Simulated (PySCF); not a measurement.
Gas-phase reaction: Al(CH3)F2 + AlH3 + 3 CH2 → 2 Al(CH3)2F

Energies from PySCF, thermal terms from the rigid-rotor harmonic-oscillator model, ideal gas at 1 bar. † marks an energy on the PBE0/def2-TZVP geometry and frequencies. MP2 and CCSD(T) freeze the core. Open shells (unrestricted): CH2 (multiplicity 3); the rest are closed-shell singlets. B3LYP is the form with VWN-RPA correlation. Al(CH3)F2, AlH3, Al(CH3)2F: computed as isolated molecules; such fragments, hydroxides, amides, oligomers or adducts are transient or little studied in the gas. MP2 isn't extrapolated to the basis-set limit. CCSD(T) isn't extrapolated to the basis-set limit.

```
level                ΔH°(298 K), kJ
-------------------  --------------
B3LYP/def2-TZVP†              -1331
BLYP/def2-TZVP†               -1324
CCSD(T)/def2-SVP†               ___
CCSD(T)/def2-TZVPP†           -1338
HF/def2-TZVP†                  -913
MP2/def2-SVP†                   ___
PBE0/def2-SVP†                -1370
r2SCAN/def2-TZVP†             -1314
LDA/def2-TZVP†                -1591
ωB97M-V/def2-TZVP†              ___
ωB97X-V/def2-TZVP†              ___
```

**Question.** Some entries are withheld; supply them.

**Answer.** 
- CCSD(T)/def2-SVP†, ΔH°(298 K), kJ: -1292
- MP2/def2-SVP†, ΔH°(298 K), kJ: -1326
- ωB97M-V/def2-TZVP†, ΔH°(298 K), kJ: -1385
- ωB97X-V/def2-TZVP†, ΔH°(298 K), kJ: -1399
